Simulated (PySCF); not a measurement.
Gas-phase reaction: SF5 = F2 + SF3

Method: PySCF energies (xtb for GFN2) plus ideal-gas RRHO corrections (1 bar). 'Table' is the NASA 1993 thermochemical table (part measured, part estimated). After a fit of one offset per element over all species, the range-separated, M06-2X, PBE0/def2-QZVP and CCSD(T)/def2-TZVPP enthalpies, where run, lie to one side of the table for SF5 (+45 kJ/mol), SF3 (+47 kJ/mol): a fault of the table's entry, another state or a shared error of the levels is possible; this was not checked at source. † marks an energy on the PBE0/def2-TZVP geometry and frequencies; other levels use their own. CCSD(T) freezes the core. 6-31G* has spherical d functions here. Open shells (unrestricted): SF5 (multiplicity 2), SF3 (multiplicity 2); the rest are closed-shell singlets. GFN2 has no spin-polarisation term. B3LYP is the form with VWN-RPA correlation. CCSD(T) isn't extrapolated to the basis-set limit. The table's entry may be an old estimate for SF5, SF3 (not checked at source). Warning, point group unlike the PBE0 one: SF3 (GFN2-xTB).

```csv
level,"ΔH°(298 K), kJ"
table,405.4
B3LYP/6-31G*,…
B3LYP/def2-TZVP†,376.4
BLYP/def2-TZVP†,333.4
CCSD(T)/def2-SVP†,…
GFN2-xTB,…
HF/6-31G*,381.2
PBE/def2-SVP,345.1
PBE0/def2-QZVP†,419.3
ωB97M-V/def2-TZVP†,411.7
ωB97X-V/def2-TZVP†,…
```

Problem. Some entries are withheld; supply them.

Solution. 
- B3LYP/6-31G*, ΔH°(298 K), kJ: 357.5
- CCSD(T)/def2-SVP†, ΔH°(298 K), kJ: 332.5
- GFN2-xTB, ΔH°(298 K), kJ: 572.7
- ωB97X-V/def2-TZVP†, ΔH°(298 K), kJ: 415.4
